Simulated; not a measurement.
The structure below was handed to an optimiser as a first guess. C2Al3, start arrangement: trapezoid, atoms in the order C-Al-Al-Al-C.

```xyz
5

C     -2.2637    -0.7878     0.0000
Al    -1.1318     1.1816     0.0000
Al     0.0000    -0.7878     0.0000
Al     1.1318     1.1816     0.0000
C      2.2637    -0.7878     0.0000
```
Charge 0, spin multiplicity 2.

Problem. Describe the outcome of relaxing it with B3LYP (VWN5)-D3(BJ)/def2-TZVP, unrestricted.

Solution. After 11 energy evaluations the energy has fallen by 4.02 eV and the atoms rearrange to a network that is planar, 5 bonds (3 Al with 2 neighbours, 2 C with 2 neighbours). Against the start: No longer counted as bonds: Al2–Al3 (2.27 → 2.96 Å), Al3–Al4 (2.27 → 2.96 Å). The end point (C2v): minimum.

Final geometry:
```xyz
5

C     -1.6939    -0.6021     0.0000
Al    -1.4199     1.2673     0.0000
Al     0.0001    -1.3311     0.0000
Al     1.4197     1.2675     0.0000
C      1.6940    -0.6018     0.0000
```

Another start of this set ends 4.68 eV lower at this level (planar, 5 bonds (2 Al with 1 neighbour, 1 Al with 2 neighbours, 2 C with 3 neighbours); C2v). <S²> is 1.94 against 0.75 for a pure state, so the energy is that of a mixture of spin states. The multiplicity was held at 2; other spin states were not compared, and one may lie lower. Bonds are judged by distance (1.2 times the sum of covalent radii, 1.32 for bridging hydrogen, 1.5 where pieces are held stiffly; atoms across a flat four-ring of two O, N, S or halogen bridges, and doubly bridged s-block atoms, are not joined).
